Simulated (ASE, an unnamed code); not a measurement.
# Random rock-salt alloy of NbC and TiC (64 atoms): a single point, part 2 of 2

What does DFT give for random rock-salt alloy of NbC and TiC (64 atoms) as built?

unnamed code; Kohn-Sham DFT, r2SCAN, PAW (set soft_2), plane waves.

The cell: 24 Ti, 32 C and 8 Nb. The host structure and its lattice constant were typed by rule, without a check against the phase diagram.

So far: The starting structure; Plane-wave single point.

## Step 2: Plane-wave single point (continued)

Electrostatic potential energy in the ac plane at fractional y = 0.244, with atoms of Nb and C and Ti within 0.2 Å of it. With pseudopotentials it is smooth inside the atoms' cores, unlike the true potential.

Ten even steps from '_' (-63 eV) to '@' (15 eV), each cell a mean:
```
::**@@%%**++++++##@@%%==::**@@%%==____..**@@%%--
##@@@@@@##****##@@@@@@%%##@@@@@@##==--++%%@@@@%%
@@@@@@@@@@%%%%@@@@@@@@@@@@@@@@@@@@%%%%%%@@@@@@@@
##%%@@@@@@@@%%@@@@@@%%****##@@@@@@@@%%@@@@@@%%##
++**%%@@@@**==##@@%%++::..--##@@%%++++%%@@@@##++
==++##@@##::__==%%##--____..**%%##..__++@@%%**++
++++##@@%%==::**@@%%==____::**@@##--::**@@@@**++
**##@@@@@@%%##@@@@@@##==--++%%@@@@%%%%@@@@@@%%**
%%@@@@@@@@@@@@@@@@@@@@%%%%%%@@@@@@@@@@@@@@@@@@@@
@@@@@@@@%%****##@@@@@@@@%%@@@@@@%%####%%@@@@@@@@
==##@@%%**::..--##@@@@**++##@@@@##++++**%%@@@@**
__==%%%%--____..++%%##::__++@@%%**++==++##@@##::
::**@@%%==____..**@@%%--::**@@%%**++++++##@@%%--
##@@@@@@##==--++%%@@@@%%##@@@@@@%%****##%%@@@@%%
%%@@@@@@@@%%##%%@@@@@@@@@@@@@@@@@@@@%%@@@@@@@@@@
++##@@@@@@@@%%@@@@@@%%####%%@@@@@@@@@@@@@@@@%%**
..--##@@@@**==##@@@@##++++**%%@@@@++==##@@%%++::
__..**@@##::__==%%%%**++==++##@@##..__++@@%%--__
__::**@@%%==::**@@@@**++++++##@@%%--::**@@%%==__
--++%%@@@@%%%%@@@@@@%%****##%%@@@@%%##@@@@@@##==
%%%%@@@@@@@@@@@@@@@@@@%%%%@@@@@@@@@@%%@@@@@@@@%%
%%@@@@@@%%####%%@@@@@@@@%%@@@@@@%%****##%%@@@@@@
++##@@@@##++++**%%@@@@++==##@@%%++::..--##@@@@**
__==@@%%**++==++##@@##..__==%%%%--____..++%%##::
```
Columns run along a (8.7 Å; values clipped at the 3rd and 97th percentile), rows up along c (8.7 Å). Atoms in or near the plane, at fractional coordinates: Nb at (0.00, 0.25), C at (0.25, 0.25), Ti at (0.25, 0.00), C at (0.00, 0.00), Ti at (0.00, 0.75), C at (0.25, 0.75), Nb at (0.25, 0.50), C at (0.00, 0.50), Ti at (0.50, 0.25), C at (0.75, 0.25), Nb at (0.75, 0.00), C at (0.50, 0.00), Nb at (0.50, 0.75), C at (0.74, 0.75) and more.

Mean Löwdin charges: C -0.81, Nb +0.71, Ti +0.91 e (they miss 0.31 % of the electrons, so they add up to more than the cell's charge). The charge on C changes by +0.035 e for each Nb neighbour that takes the place of another kind, on average. Within 0.4 eV of the Fermi level the largest share is Ti d (51 % of the projected weight).

## Step 3: Distances and neighbours

Bonds and neighbours are counted at the geometry of the runs.

Density 5.69 g/cm³, 10.39 Å³ an atom.

g(r), total and by pair (bins of 0.2 Å):

```
r (Å)  total    C-C  C-Ti  C-Nb  Ti-Ti  Ti-Nb  Nb-Nb
 2.10   3.98   0.00  8.20  7.25   0.00   0.00   0.00
 2.30   1.23   0.00  2.23  3.13   0.00   0.00   0.00
 2.50   0.00   0.00  0.00  0.00   0.00   0.00   0.00
 2.70   0.00   0.00  0.00  0.00   0.00   0.00   0.00
 2.90   0.00   0.00  0.00  0.00   0.00   0.00   0.00
 3.10   5.21  10.43  0.00  0.00  10.36  10.74   9.48
 3.30   0.00   0.00  0.00  0.00   0.00   0.00   0.00
 3.50   0.00   0.00  0.00  0.00   0.00   0.00   0.00
 3.70   1.88   0.00  3.77  3.72   0.00   0.00   0.00
 3.90   0.44   0.00  0.87  0.92   0.00   0.00   0.00
 4.10   0.00   0.00  0.00  0.00   0.00   0.00   0.00
 4.30   1.21   2.37  0.00  0.00   2.32   2.96   0.86
 4.50   0.09   0.24  0.00  0.00   0.09   0.21   0.00
 4.70   0.02   0.00  0.05  0.00   0.00   0.00   0.00
 4.90   4.15   0.00  8.29  8.31   0.00   0.00   0.00
 5.10   0.00   0.00  0.00  0.00   0.00   0.00   0.00
 5.30   3.39   6.70  0.00  0.00   6.73   7.20   5.79
 5.50   0.08   0.23  0.00  0.00   0.09   0.14   0.00
 5.70   0.00   0.00  0.00  0.00   0.00   0.00   0.00
 5.90   0.00   0.00  0.00  0.00   0.00   0.00   0.00
 6.10   1.13   2.22  0.00  0.00   2.46   1.78   4.12
 6.30   0.17   0.39  0.00  0.00   0.33   0.25   0.21
 6.50   2.84   0.00  5.64  5.75   0.00   0.00   0.00
 6.70   0.06   0.00  0.13  0.05   0.00   0.00   0.00
 6.90   2.08   4.17  0.00  0.00   4.13   4.28   3.83
 7.10   0.19   0.00  0.42  0.26   0.00   0.00   0.00
 7.30   1.70   0.00  3.37  3.52   0.00   0.00   0.00
 7.50   0.55   1.07  0.00  0.00   1.11   1.16   1.16
```

Bonds by pair of elements; cutoffs follow the first minimum of g(r), held within bounds set by covalent radii, and pairs that aren't listed don't count as bonded:

```
pair A-B  cutoff (Å)  bonds  mean length (Å)  spread (Å)  shortest (Å)  B about A  A about B
    C-Ti        2.76    144             2.18       0.026          2.11        4.5          6
    C-Nb        2.81     48             2.19       0.023          2.13        1.5          6
```

How many atoms have how many bonded neighbours:

```
element  mean   6
      C     6  32
     Nb     6   8
     Ti     6  24
```

Bond angles (no mean is given where the spread exceeds 20°):

```
  angle  count  mean (°)  spread (°)
 C-Ti-C    360         -           -
Ti-C-Ti    264         -           -
Nb-C-Ti    192         -           -
 C-Nb-C    120         -           -
Nb-C-Nb     24         -           -
```

By these cutoffs all C atoms have 6, all Nb atoms have 6 and all Ti atoms have 6 bonded neighbours.

Local excerpt of 8 atoms (numbers count through the whole input) about C24, whose charge lies farthest from its element's mean; x, y, z are measured from there.

```
atom      x      y      z  distance (Å)  bonds  Löwdin charge (e)     Fx     Fy  Fz (eV/Å)
 C24   0.00   0.00   0.00          0.00      6              -0.75  -0.59   0.66      -0.37
Nb23   2.17   0.02   0.00          2.17      6               0.71   0.24   0.07       0.15
Nb17   0.01  -2.17  -0.03          2.18      6               0.70  -0.39   0.31       0.24
 Ti1   0.00   2.18   0.02          2.18      6               0.91  -0.18   0.23      -0.70
Nb19  -0.06   0.03   2.18          2.18      6               0.71   0.63  -0.07       0.65
Ti55  -2.19   0.00   0.03          2.19      6               0.90  -0.31   0.26      -0.78
Ti27   0.02   0.03  -2.20          2.20      6               0.91  -0.90   0.00      -0.07
 C60  -2.17   0.00  -2.16          3.06      6              -0.85  -0.28   0.11      -0.12
```

The column of bonds counts only the pairs C-Ti within 2.76 Å, C-Nb within 2.81 Å; other neighbours, such as metal atoms beside each other in a compound, aren't counted, and periodic images can show an atom twice.

## Step 4: Results

```
free energy per atom       : -1636.3385 eV/atom
density                    : 5.687 g/cm³
pressure                   : 1.84 GPa
r.m.s. force component     : 0.3875 eV/Å
wall time of the 1 DFT run : 73 s
```

What this shows: 9 levels are partly filled, by over 2 % (on the run's k-points): no clear gap opens at this level. With the cutoffs above, all C atoms have 6, all Nb atoms have 6 and all Ti atoms have 6 bonded neighbours.

What to keep in mind: The geometry was built by rule, was displaced at random and isn't relaxed at this level: its force components are 0.39 eV/Å r.m.s. The pressure of 1.8 GPa belongs to a cell and atoms that aren't relaxed at this level.

Wall times in the study that this comes from, which may hold more runs than are used here (Ti3NbC4, 64 atoms), on shared hosts:

| program | run | level | k-mesh | cutoff | hardware | wall time |
| --- | --- | --- | --- | --- | --- | --- |
| ASE | building the cell | – | – | – | 1 thread of Intel Xeon at 2.80GHz (Skylake/Cascade Lake) | 1.5 s |
| unnamed code | SCF and DOS | r2SCAN | 2×2×2 | 500 eV | 8 threads of Arm Neoverse V2 | 73 s |

[Logs are printed without paths, hosts, clocks, repeated set-up lines and the standing remarks that a program may print on its own settings, such as how far it seeks lower states.]

[Hosts, paths, dates, database ids (printed as entryN), source tags and the programs' standing remarks are cut or masked in the printed files.]
